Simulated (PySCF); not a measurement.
Gas-phase reaction: S6 + 3 NH = 3 SH + 3 SN

Computed with PySCF (xtb for GFN2) and rigid-rotor harmonic-oscillator thermochemistry at 1 bar. † marks an energy on the PBE0/def2-TZVP geometry and frequencies; other levels use their own. 6-31G* has spherical d functions here. Open shells (unrestricted): NH (multiplicity 3), SH (multiplicity 2, electronic degeneracy 4), SN (multiplicity 2, electronic degeneracy 4); the rest are closed-shell singlets. GFN2 has no spin-polarisation term. Spin-orbit splitting is ignored; it lowers the true energy and changes the entropy of SH, SN. B3LYP is the form with VWN-RPA correlation. The harmonic model lacks anharmonicity and excited electronic states, which grow with temperature; levels with a mode under 35 cm⁻¹ are left out.

```csv
level,"ΔE electronic, kJ","ΔH°(298 K), kJ","ΔS°(298 K), J/K","ΔG°(600 K), kJ"
B3LYP/6-31G*,23,15,361,-198
BLYP/def2-TZVP†,-15,-23,367,-240
GFN2-xTB,-370,-380,355,-590
M06-2X/def2-TZVP†,151,143,367,-74
PBE/def2-TZVP†,110,101,367,-116
PBE0/def2-QZVP†,170,162,367,-55
PBE0/def2-TZVP,172,164,367,-53
r2SCAN/def2-TZVP†,160,151,367,-66
LDA/def2-TZVP†,183,174,367,-43
ωB97M-V/def2-TZVP†,133,125,367,-92
ωB97X-V/def2-TZVP†,118,110,367,-107
```
ΔH° is lowest at GFN2-xTB and highest at LDA/def2-TZVP†. No reference value is set beside these.
